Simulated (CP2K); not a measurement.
Worked example: self-consistent single point of a (110) slab of Sn (cut from a parent of space group no. 141; 4 atoms in the cell) in CP2K.

Method: CP2K with PBE, GPW, TZVP-MOLOPT-SR-GTH basis, GTH-PBE potentials (GTH_POTENTIALS).

The change in words: vacuum of 6 angstrom (first run: 14 Å); SURFACE_DIPOLE_CORRECTION: default → T. Reference geometry:
```yaml
crystal:
  lattice:
    - [4.43169, 0.00000, 0.00000]
    - [-7.71560, 2.97587, 0.00000]
    - [0.00000, 0.00000, 20.20222]
  atoms:
    - { symbol: Sn, position: [0.00000, 0.62500, 0.44883] }
    - { symbol: Sn, position: [0.50000, 0.12500, 0.34650] }
    - { symbol: Sn, position: [0.00000, 0.12500, 0.65350] }
    - { symbol: Sn, position: [0.50000, 0.62500, 0.55117] }
```

Reference input (self-consistent single point, DFT PBE, GPW, TZVP-MOLOPT-SR-GTH basis, GTH-PBE potentials (GTH_POTENTIALS)): CUTOFF = 400 Ry; REL_CUTOFF = 40 Ry; SMEAR/METHOD = GAUSSIAN; SIGMA = 0.1 eV; KPOINTS/SCHEME = MONKHORST-PACK 9 5 1; XC_FUNCTIONAL = PBE; Sn/BASIS_SET = TZVP-MOLOPT-SR-GTH; Sn/POTENTIAL = GTH-PBE-q4; METHOD = GPW; EPS_DEFAULT = 1e-10; NGRIDS = 5; SCF_GUESS = ATOMIC. This run's input differs from it in these lines:

```diff
@@ -11,2 +11,4 @@
     POTENTIAL_FILE_NAME GTH_POTENTIALS
+    SURFACE_DIPOLE_CORRECTION T
+    SURF_DIP_DIR Z
     &QS
@@ -65,3 +67,3 @@
       B -7.71560100 2.97586600 0.00000000
-      C 0.00000000 0.00000000 20.20221800
+      C 0.00000000 0.00000000 12.20220200
       PERIODIC XYZ
@@ -70,6 +72,6 @@
       SCALED
-      Sn       0.00000000     0.62500000     0.44883200
-      Sn       0.50000000     0.12500000     0.34649700
-      Sn       1.00000000     0.12500000     0.65350300
-      Sn       0.50000000     0.62500000     0.55116800
+      Sn       1.00000000     0.62500000     0.41528500
+      Sn       0.50000000     0.12500000     0.24585700
+      Sn       1.00000000     0.12500000     0.75414300
+      Sn       0.50000000     0.62500000     0.58471500
     &END COORD
```

Output, abridged:

```
 SCF WAVEFUNCTION OPTIMIZATION

  Step     Update method      Time    Convergence         Total energy    Change

 *******************************************************************************
 *   ___                                                                       *
 *  /   \                                                                      *
 * [ABORT]                                                                     *
 *  \___/       Dipole correction needs more vacuum space above the surface    *
 *    |                                                                        *
   [... lines left out ...]
 * / \                                                    surface_dipole.F:207 *
 *******************************************************************************

 ===== Routine Calling Stack =====

            9 calc_dipsurf_potential
            8 qs_ks_build_kohn_sham_matrix
            7 rebuild_ks_matrix
            6 qs_ks_update_qs_env
            5 scf_env_do_scf_inner_loop
            4 scf_env_do_scf
            3 qs_energies
            2 qs_forces
            1 CP2K
Abort(1) on node 0 (rank 0 in comm 0): application called MPI_Abort(MPI_COMM_WORLD, 1) - process 0
```

The program stopped with an error. 

The starting cell has typed, rounded lattice constants, without a prior relaxation at this level. The slab is cut from that crystal, and its faces are unrelaxed. Its lattice was rescaled by up to half a per cent. Values carry the incompleteness of an atom-centred basis.
